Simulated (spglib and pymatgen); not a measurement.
GaI$_{2}$: a form to analyse

A powder of GaI$_{2}$ is trigonal.

Simulated powder pattern, Fe Kα, λ = 1.93735 Å (kinematic, ideal powder, no thermal factors, no anomalous dispersion; the 18 strongest lines at most, above 1 %, up to 2θ = 90°):

```csv
2θ (°),I/Imax (%)
14.85,23
30.28,27
31.21,56
31.52,100
32.42,28
34.73,23
36.11,57
36.91,40
37.96,21
38.22,20
39.24,18
40.97,23
42.17,17
52.59,25
57.84,18
58.03,28
60.25,32
62.25,38
```

Question: Assign Miller indices and find the cell.

Answer: Centring R, a = b = 25.9658 Å, c = 7.6013 Å, α = β = 90.00°, γ = 120.00°. Lines: 14.85° (3 0 -3 0), 30.28° (2 4 -6 1), 31.21° (5 2 -7 0)+(2 0 -2 2), 31.52° (5 1 -6 1), 32.42° (1 2 -3 2), 34.73° (3 1 -4 2)+(4 4 -8 0), 36.11° (1 6 -7 1), 36.91° (2 3 -5 2), 37.96° (7 1 -8 0), 38.22° (3 5 -8 1), 39.24° (6 2 -8 1), 40.97° (1 5 -6 2), 42.17° (5 4 -9 1), 52.59° (3 3 -6 3)+(3 8 -11 1), 57.84° (9 1 -10 2)+(5 6 -11 2), 58.03° (4 4 -8 3), 60.25° (7 6 -13 1)+(7 1 -8 3), 62.25° (12 0 -12 0)+(0 2 -2 4). The structure behind the pattern has space group R3c, hexagonal axes (No. 161); the lines alone need not fix it.

Coordinates from mp-570738 of the Materials Project (computed, not measured). (spglib and pymatgen; tolerance 0.01 Å.)
